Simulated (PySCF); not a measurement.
Gas-phase reaction: B₃O₃F₃ + 4 H₂ + 2 O₂ ⇌ BF₃.H₂O + 2 B(OH)₃

Energies from PySCF, thermal terms from the rigid-rotor harmonic-oscillator model, ideal gas at 1 bar. † marks an energy on the PBE0/def2-TZVP geometry and frequencies; other levels use their own. 6-31G* has spherical d functions here. Open shells (unrestricted): O₂ (multiplicity 3); the rest are closed-shell singlets. B3LYP is the form with VWN-RPA correlation. Adducts (BF₃.H₂O) have no counterpoise correction, and HF, PBE, BLYP, B3LYP and PBE0 lack dispersion. BF₃.H₂O: computed as isolated molecules; such fragments, hydroxides, amides, oligomers or adducts are transient or little studied in the gas. The harmonic model lacks anharmonicity and excited electronic states, which grow with temperature; levels with a mode under 35 cm⁻¹ are left out. Internal rotation in BF₃.H₂O, B(OH)₃ is treated as a harmonic vibration of one conformer, which makes the entropy rough.

ΔH° and ΔS° at 298 K: B3LYP/6-31G* -792 kJ, -415 J/K; B3LYP/def2-TZVP† -929 kJ, -413 J/K; M06-2X/def2-TZVP† -1004 kJ, -413 J/K; PBE0/def2-SVP† -974 kJ, -413 J/K.

Q: With the heat capacities included, give log10 K (1 bar) at 500, 1200, 1400, 1800, 2500 K from B3LYP/6-31G*, B3LYP/def2-TZVP†, M06-2X/def2-TZVP†, PBE0/def2-SVP†.

A: 
```
T (K)  B3LYP/6-31G*  B3LYP/def2-TZVP†  M06-2X/def2-TZVP†  PBE0/def2-SVP†
-----  ------------  ----------------  -----------------  --------------
500            60.8              75.2               83.1            79.9
1200           12.0              18.1               21.4            20.1
1400            7.0              12.3               15.1            14.0
1800            0.4               4.6                6.7             5.9
2500           -5.9              -2.9               -1.3            -1.9
```
